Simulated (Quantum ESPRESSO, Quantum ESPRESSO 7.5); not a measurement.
## Complex bands of LiMgF3 (cubic perovskite type) under compression and tension

How does squeezing or stretching LiMgF3 (cubic perovskite type) change its quality as a tunnel barrier?

Method: plane-wave DFT, PBE, GBRV ultrasoft pseudopotentials, in Quantum ESPRESSO 7.5.

The structure was built from a prototype and need not be the compound's stable phase.

## (1) The starting structure

Symmetry: Pm-3m, No. 221, cubic system. Conventional cell: a = 3.690 Å, b = 3.690 Å, c = 3.690 Å, α = 90.00°, β = 90.00°, γ = 90.00°. Li has 12 F at 2.61 Å nearest. Nearest to F lie 2 Mg at 1.84 Å. Nearest to Mg lie 6 F at 1.84 Å. Farther neighbours and most contacts between anions are not listed.

## (2) Ground state, a = 3.69 Å

pwcond needs a cell whose third axis lies along the current and stands perpendicular to the other two.

File a0.scf.in:

```
&control
  prefix = 'a0.scf'
  outdir = './out'
  pseudo_dir = './pseudo'
  calculation = 'scf'
  tprnfor = .true.
/
&system
  ibrav = 0
  nat = 5
  ntyp = 3
  ecutwfc = 40
  ecutrho = 200
  occupations = 'fixed'
  nbnd = 21
/
&electrons
  conv_thr = 1e-09
  mixing_beta = 0.6
  electron_maxstep = 120
/
ATOMIC_SPECIES
  Li  6.9400  li_pbe_v1.4.uspp.F.UPF
  F   18.9984  f_pbe_v1.4.uspp.F.UPF
  Mg  24.3050  mg_pbe_v1.4.uspp.F.UPF
CELL_PARAMETERS angstrom
  3.69000000000000 0.00000000000000 0.00000000000000
  0.00000000000000 3.69000000000000 0.00000000000000
  0.00000000000000 0.00000000000000 3.69000000000000
ATOMIC_POSITIONS crystal
  Li  0.000000000000 0.000000000000 0.000000000000
  F   0.500000000000 0.500000000000 0.000000000000
  Mg  0.500000000000 0.500000000000 0.500000000000
  F   0.500000000000 0.000000000000 0.500000000000
  F   0.000000000000 0.500000000000 0.500000000000
K_POINTS automatic
  6 6 6 0 0 0
```

The run is started by

```console
$ OMP_NUM_THREADS=1 mpirun -n 2 pw.x -nk 2 -in a0.scf.in > a0.scf.out
```

The log of the run:

```text
Program PWSCF v.7.5 starts
[citation notice left out]

     Parallel version (MPI & OpenMP), running on       2 processor cores
     Number of MPI processes:                 2
     Threads/MPI process:                     1

     MPI processes distributed on     1 nodes
[...]
Current dimensions of program PWSCF are:
     Max number of different atomic species (ntypx) = 10
     Max number of k-points (npk) =  40000
     Max angular momentum in pseudopotentials (lmaxx) =  4
     Message from routine setup:
     using ibrav=0 with symmetry is DISCOURAGED, use correct ibrav instead

     K-points division:     npool     =       2
     Subspace diagonalization in iterative solution of the eigenvalue problem:
     a serial algorithm will be used

     G-vector sticks info
     --------------------
     sticks:   dense  smooth     PW     G-vecs:    dense   smooth      PW
     Sum         777     621    193                16279    11633    2103

     Using Slab Decomposition

     bravais-lattice index     =            0
     lattice parameter (alat)  =       6.9731  a.u.
     unit-cell volume          =     339.0593 (a.u.)^3
     number of atoms/cell      =            5
     number of atomic types    =            3
     number of electrons       =        34.00
     number of Kohn-Sham states=           21
     kinetic-energy cutoff     =      40.0000  Ry
     charge density cutoff     =     200.0000  Ry
     scf convergence threshold =      1.0E-09
     mixing beta               =       0.6000
     number of iterations used =            8  plain     mixing
     Exchange-correlation=  SLA  PW   PBX  PBC
                           (   1   4   3   4   0   0   0)

     celldm(1)=   6.973089  celldm(2)=   0.000000  celldm(3)=   0.000000
     celldm(4)=   0.000000  celldm(5)=   0.000000  celldm(6)=   0.000000

     crystal axes: (cart. coord. in units of alat)
               a(1) = (   1.000000   0.000000   0.000000 )
               a(2) = (   0.000000   1.000000   0.000000 )
               a(3) = (   0.000000   0.000000   1.000000 )

     reciprocal axes: (cart. coord. in units 2 pi/alat)
               b(1) = (  1.000000  0.000000  0.000000 )
               b(2) = (  0.000000  1.000000  0.000000 )
               b(3) = (  0.000000  0.000000  1.000000 )

     PseudoPot. # 1 for Li read from file:
     ./pseudo/li_pbe_v1.4.uspp.F.UPF
     Pseudo is Ultrasoft, Zval =  3.0
     Generated by new atomic code, or converted to UPF format
     Using radial grid of  751 points,  5 beta functions with:
                l(1) =   0
                l(2) =   0
                l(3) =   0
                l(4) =   1
                l(5) =   1
     Q(r) pseudized with 10 coefficients,  rinner =    1.150   1.150   1.150

     PseudoPot. # 2 for F  read from file:
     ./pseudo/f_pbe_v1.4.uspp.F.UPF
     Pseudo is Ultrasoft, Zval =  7.0
     Generated by new atomic code, or converted to UPF format
     Using radial grid of  799 points,  4 beta functions with:
                l(1) =   0
                l(2) =   0
                l(3) =   1
                l(4) =   1
     Q(r) pseudized with  8 coefficients,  rinner =    0.950   0.950   0.950

     PseudoPot. # 3 for Mg read from file:
     ./pseudo/mg_pbe_v1.4.uspp.F.UPF
     Pseudo is Ultrasoft, Zval = 10.0
     Generated by new atomic code, or converted to UPF format
     Using radial grid of  821 points,  7 beta functions with:
                l(1) =   0
                l(2) =   0
                l(3) =   0
                l(4) =   1
                l(5) =   1
                l(6) =   2
                l(7) =   2
     Q(r) pseudized with  8 coefficients,  rinner =    1.200   1.200   1.200
                                                       1.200   1.200

     atomic species   valence    mass     pseudopotential
     Li                3.00     6.94000     Li( 1.00)
     F                 7.00    18.99840     F ( 1.00)
     Mg               10.00    24.30500     Mg( 1.00)

     48 Sym. Ops., with inversion, found

   Cartesian axes

     site n.     atom                  positions (alat units)
         1        Li     tau(   1) = (   0.0000000   0.0000000   0.0000000  )
         2        F      tau(   2) = (   0.5000000   0.5000000   0.0000000  )
         3        Mg     tau(   3) = (   0.5000000   0.5000000   0.5000000  )
         4        F      tau(   4) = (   0.5000000   0.0000000   0.5000000  )
         5        F      tau(   5) = (   0.0000000   0.5000000   0.5000000  )

     number of k points=    20
                       cart. coord. in units 2pi/alat
        k(    1) = (   0.0000000   0.0000000   0.0000000), wk =   0.0092593
        k(    2) = (   0.0000000   0.0000000   0.1666667), wk =   0.0555556
        k(    3) = (   0.0000000   0.0000000   0.3333333), wk =   0.0555556
        k(    4) = (   0.0000000   0.0000000  -0.5000000), wk =   0.0277778
        k(    5) = (   0.0000000   0.1666667   0.1666667), wk =   0.1111111
        k(    6) = (   0.0000000   0.1666667   0.3333333), wk =   0.2222222
        k(    7) = (   0.0000000   0.1666667  -0.5000000), wk =   0.1111111
        k(    8) = (   0.0000000   0.3333333   0.3333333), wk =   0.1111111
        k(    9) = (   0.0000000   0.3333333  -0.5000000), wk =   0.1111111
        k(   10) = (   0.0000000  -0.5000000  -0.5000000), wk =   0.0277778
[...]
k(   20) = (  -0.5000000  -0.5000000  -0.5000000), wk =   0.0092593

     Dense  grid:    16279 G-vectors     FFT dimensions: (  32,  32,  32)

     Smooth grid:    11633 G-vectors     FFT dimensions: (  30,  30,  30)

     Estimated max dynamical RAM per process >      47.24 MB

     Estimated total dynamical RAM >      90.50 MB

     Initial potential from superposition of free atoms

     starting charge      33.2490, renormalised to      34.0000
     Starting wfcs are   22 randomized atomic wfcs

     total cpu time spent up to now is        1.0 secs

     per-process dynamical memory:    25.2 Mb

     Self-consistent Calculation

     iteration #  1     ecut=    40.00 Ry     beta= 0.60
     Davidson diagonalization with overlap
     ethr =  1.00E-02,  avg # of iterations =  2.1

     Threshold (ethr) on eigenvalues was too large:
     Diagonalizing with lowered threshold

     Davidson diagonalization with overlap
     ethr =  6.95E-04,  avg # of iterations =  1.1

     total cpu time spent up to now is        1.5 secs

     total energy              =    -286.20753521 Ry
     estimated scf accuracy    <       0.22530583 Ry

     iteration #  2     ecut=    40.00 Ry     beta= 0.60
[...]
total energy              =    -286.26033116 Ry
     estimated scf accuracy    <       0.05797598 Ry

     iteration #  3     ecut=    40.00 Ry     beta= 0.60
[...]
total energy              =    -286.27150829 Ry
     estimated scf accuracy    <       0.00264246 Ry

     iteration #  4     ecut=    40.00 Ry     beta= 0.60
[...]
total energy              =    -286.27167942 Ry
     estimated scf accuracy    <       0.00012582 Ry

     iteration #  5     ecut=    40.00 Ry     beta= 0.60
[...]
total energy              =    -286.27169761 Ry
     estimated scf accuracy    <       0.00000346 Ry

     iteration #  6     ecut=    40.00 Ry     beta= 0.60
[...]
total energy              =    -286.27169877 Ry
     estimated scf accuracy    <       0.00000037 Ry

     iteration #  7     ecut=    40.00 Ry     beta= 0.60
[...]
total energy              =    -286.27169886 Ry
     estimated scf accuracy    <          2.0E-09 Ry

     iteration #  8     ecut=    40.00 Ry     beta= 0.60
[...]
total energy              =    -286.27169886 Ry
     estimated scf accuracy    <          1.1E-09 Ry

     iteration #  9     ecut=    40.00 Ry     beta= 0.60
[...]
End of self-consistent calculation

          k = 0.0000 0.0000 0.0000 (  1419 PWs)   bands (ev):

   -67.5533 -41.4160 -34.3756 -34.3756 -34.3756 -18.8608 -17.6970 -17.6970
    -1.1200  -1.1200  -1.1200   1.2786   1.2786   1.2786   1.5955   1.5955
     1.5955   8.7494  16.1259  16.1259  16.1259

          k = 0.0000 0.0000 0.1667 (  1426 PWs)   bands (ev):

   -67.5533 -41.4159 -34.3820 -34.3755 -34.3755 -18.7852 -17.7427 -17.6931
    -1.0559  -1.0208  -1.0208   1.1901   1.1901   1.2086   1.2554   1.5455
     1.5455   9.1674  14.5489  15.8567  15.8567

          k = 0.0000 0.0000 0.3333 (  1442 PWs)   bands (ev):

   -67.5531 -41.4156 -34.3947 -34.3751 -34.3751 -18.6048 -17.8635 -17.6853
    -0.8176  -0.7750  -0.7750   0.5109   0.8994   0.8994   1.0727   1.5135
     1.5135  10.1645  12.9566  15.4296  15.4296

          k = 0.0000 0.0000-0.5000 (  1462 PWs)   bands (ev):

   -67.5530 -41.4154 -34.4010 -34.3750 -34.3750 -18.4835 -17.9549 -17.6814
    -0.6083  -0.6083  -0.4717  -0.0701   0.6957   0.6957   1.0062   1.5125
     1.5125  11.1025  11.8835  15.2502  15.2502

          k = 0.0000 0.1667 0.1667 (  1432 PWs)   bands (ev):

   -67.5532 -41.4157 -34.3819 -34.3818 -34.3753 -18.7112 -17.7580 -17.7156
    -1.1907  -0.9222  -0.7539   0.7103   1.1467   1.1637   1.3062   1.4546
     1.5549   9.5513  14.3803  14.8981  15.6557

          k = 0.0000 0.1667 0.3333 (  1448 PWs)   bands (ev):

   -67.5530 -41.4154 -34.3945 -34.3815 -34.3750 -18.5336 -17.8610 -17.7174
    -1.1543  -0.6772  -0.3983   0.0710   0.7907   0.9114   1.3190   1.3749
     1.5285  10.4984  13.0942  14.7577  15.3082

[...]
highest occupied, lowest unoccupied level (ev):     2.1342    8.7494

!    total energy              =    -286.27169886 Ry
     estimated scf accuracy    <          3.4E-11 Ry

     The total energy is the sum of the following terms:
     one-electron contribution =    -195.68396099 Ry
     hartree contribution      =     110.36032972 Ry
     xc contribution           =     -49.01900664 Ry
     ewald contribution        =    -151.92906094 Ry

     convergence has been achieved in   9 iterations

     Forces acting on atoms (cartesian axes, Ry/au):

     atom    1 type  1   force =     0.00000000    0.00000000    0.00000000
     atom    2 type  2   force =     0.00000000    0.00000000    0.00000000
     atom    3 type  3   force =     0.00000000    0.00000000    0.00000000
     atom    4 type  2   force =     0.00000000    0.00000000    0.00000000
     atom    5 type  2   force =     0.00000000    0.00000000    0.00000000

     Total force =     0.000000     Total SCF correction =     0.000000

[...]
=------------------------------------------------------------------------------=
   JOB DONE.
=------------------------------------------------------------------------------=
```

Wall time 4.8 s (2 MPI ranks of Intel Xeon Platinum 8375C at 2.90GHz (Ice Lake), shared host); peak memory 0.19 GiB.

This step gave:

| Quantity | Value |
| --- | --- |
| free energy | -3894.9249 eV |
| valence top, on the run's zero | 2.134 eV |
| conduction bottom, on the run's zero | 8.749 eV |
| gap by band count | 6.615 eV |

(Part 1 of 4 ends here.)

[Logs are printed without paths, hosts, clocks, repeated set-up lines and the standing remarks that a program may print on its own settings, such as how far it seeks lower states.]

[Hosts, paths, dates, database ids (printed as entryN), source tags and the programs' standing remarks are cut or masked in the printed files.]

[Maps of the electrostatic potential energy from the unnamed code leave out the sawtooth potential of an applied field or a dipole correction, so their vacuum need not be flat; planar profiles and work functions include it.]
